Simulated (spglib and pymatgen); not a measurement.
Simulated powder pattern, Co Kα, λ = 1.79026 Å (kinematic, ideal powder, no thermal factors, no anomalous dispersion; the 14 strongest lines at most, above 1 %, up to 2θ = 90°):

```tsv
2θ (°)	I/Imax (%)
18.20	32
23.83	52
29.66	82
29.90	76
30.15	75
31.33	100
42.98	40
48.78	41
52.93	31
53.98	39
55.33	46
58.27	23
59.13	33
75.70	27
```

**Question.** Pick the candidate that matches the pattern.
(A) RbZrMnF7, Cmcm (No. 63), a = 6.7737 Å, b = 11.1982 Å, c = 8.4241 Å, α = β = γ = 90.00°
(B) RbHfCdF7, Cmcm (No. 63), a = 6.8855 Å, b = 11.3051 Å, c = 8.6165 Å, α = β = γ = 90.00°
(C) ZrTlCdF7, Cmcm (No. 63), a = 6.9436 Å, b = 11.3282 Å, c = 8.6513 Å, α = β = γ = 90.00°
(D) RbZrCdF7, Cmcm (No. 63), a = 6.9402 Å, b = 11.3202 Å, c = 8.6705 Å, α = β = γ = 90.00°

**Answer.** D, RbZrCdF7, Cmcm (No. 63), a = 6.9402 Å, b = 11.3202 Å, c = 8.6705 Å, α = β = γ = 90.00°

Other candidates: ZrTlCdF7, DFT-relaxed, Materials Project mp-561423; RbHfCdF7, DFT-relaxed, Materials Project mp-1209212; RbZrMnF7, DFT-relaxed, Materials Project mp-555669.

The structure is the DFT-relaxed one (GGA, GGA+U or r2SCAN) of Materials Project entry mp-558514. Worked out with spglib and pymatgen to 0.01 Å.
